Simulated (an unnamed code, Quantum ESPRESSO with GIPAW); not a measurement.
# From a shielding tensor to span, skew and asymmetry: 35Cl in Rb2SnCl6

A GIPAW calculation (PBEsol, plane-wave PAW, Quantum ESPRESSO with GIPAW in a patched development version; no macroscopic shape term) gives this shielding tensor, in ppm and Cartesian axes, for one Cl site of Rb2SnCl6 (atom 4; bound to SnRb4; site symmetry 4mm):

```
    255.90        0.00        0.00
      0.00      255.90        0.00
      0.00        0.00      876.08
```

The cell is the Fm-3m form of a database entry, atoms relaxed, static and at 0 K, with no spin-orbit coupling beside its heavy atoms.

**Task.** Find the isotropic shielding, the principal values, span and skew, and the reduced anisotropy and asymmetry.

1. The isotropic value is a third of the trace: (255.90 + 255.90 + 876.08) / 3 = 462.6 ppm.

2. Line positions depend to first order on the symmetric part alone, (σ + σᵀ)/2, which here differs from the tensor by rounding at most. Less the isotropic value it is

```
   -206.73        0.00        0.00
      0.00     -206.73        0.00
      0.00        0.00      413.45
```

3. For this traceless matrix D, let p = tr(D²)/6 = 42736 and q = det(D)/2 = 8834653. With φ = arccos(q / p^(3/2)) / 3 = 0.00°, the eigenvalues are 2√p cos(φ + 120°·m): 413.5, -206.7 and -206.7. So σ11 = 255.9, σ22 = 255.9 and σ33 = 876.1 ppm.

4. Span Ω = σ33 − σ11 = 620.2 ppm. Skew κ = 3(σ_iso − σ22)/Ω = 1.00.

5. In the Haeberlen order, zz is the value farthest from σ_iso (876.1), yy the nearest (255.9). The reduced anisotropy is σ_zz − σ_iso = 413.5 ppm and η = (σ_yy − σ_xx)/(σ_zz − σ_iso) = 0.00. η = 0 and κ = ±1 follow from the axis through the site.

6. From the shielding alone, a static powder pattern of a rigid site is 620.2 ppm wide, with its peak 620.2 ppm from the most shielded edge; the quadrupolar coupling of this nucleus reshapes it and can swamp it.

Wall times in the study that this comes from, which may hold more runs than are used here (PBEsol, Rb2SnCl6, 9 atoms), on shared hosts:

| program | run | k-mesh | cutoff | hardware | wall time |
| --- | --- | --- | --- | --- | --- |
| unnamed code | SCF and fields at the nuclei | 5×5×5 | 420 eV | 4 threads of Arm Neoverse V1 | 2.3 s |

Each time is that of one step. Some steps read the files of earlier runs, which need not all be listed here.

[Banner, clock, file and message-heading lines were taken out of the pw.x and gipaw.x logs.]

[Logs are printed without paths, hosts, clocks, repeated set-up lines and the standing remarks that a program may print on its own settings, such as how far it seeks lower states.]

[Hosts, paths, dates, database ids (printed as entryN), source tags and the programs' standing remarks are cut or masked in the printed files.]

[This study's Quantum ESPRESSO runs used a patched development version (8.0dev).]
